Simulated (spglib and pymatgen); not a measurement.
Input:

```yaml
crystal:
  lattice:
    - [3.05074, 0.00000, 0.00000]
    - [-1.52537, 2.64202, 0.00000]
    - [0.00000, 0.00000, 17.26380]
  atoms:
    - { symbol: Mg, position: [0.00000, 0.00000, 0.80449] }
    - { symbol: Mg, position: [0.00000, 0.00000, 0.19551] }
    - { symbol: Mg, position: [0.00000, 0.00000, 0.60172] }
    - { symbol: Mg, position: [0.00000, 0.00000, 0.39828] }
    - { symbol: Al, position: [0.00000, 0.00000, 0.00000] }
    - { symbol: B, position: [0.33333, 0.66667, 0.90925] }
    - { symbol: B, position: [0.66667, 0.33333, 0.09075] }
    - { symbol: B, position: [0.66667, 0.33333, 0.90925] }
    - { symbol: B, position: [0.33333, 0.66667, 0.09075] }
    - { symbol: B, position: [0.33333, 0.66667, 0.70398] }
    - { symbol: B, position: [0.66667, 0.33333, 0.29602] }
    - { symbol: B, position: [0.66667, 0.33333, 0.70398] }
    - { symbol: B, position: [0.33333, 0.66667, 0.29602] }
    - { symbol: B, position: [0.33333, 0.66667, 0.50000] }
    - { symbol: B, position: [0.66667, 0.33333, 0.50000] }
```

Problem. What is the symmetry of this crystal? Give space group, standard cell and sites.

Solution. Hexagonal, point group 6/mmm, Pearson symbol hP15; the primitive cell holds 15 atoms. Sites, in one of the equivalent choices of origin:

Space group P6/mmm (No. 191); a = b = 3.051 Å, c = 17.264 Å, α = β = 90.00°, γ = 120.00°

| atom | site | symmetry | x | y | z |
|---|---|---|---|---|---|
| Mg | 2e | 6mm | 0.0000 | 0.0000 | 0.1955 |
| Mg | 2e | 6mm | 0.0000 | 0.0000 | 0.3983 |
| Al | 1a | 6/mmm | 0.0000 | 0.0000 | 0.0000 |
| B | 4h | 3m. | 0.3333 | 0.6667 | 0.0907 |
| B | 4h | 3m. | 0.3333 | 0.6667 | 0.2960 |
| B | 2d | -6m2 | 0.3333 | 0.6667 | 0.5000 |

Coordinates from mp-1222150 of the Materials Project (computed, not measured). Analysis: spglib and pymatgen, 0.01 Å.
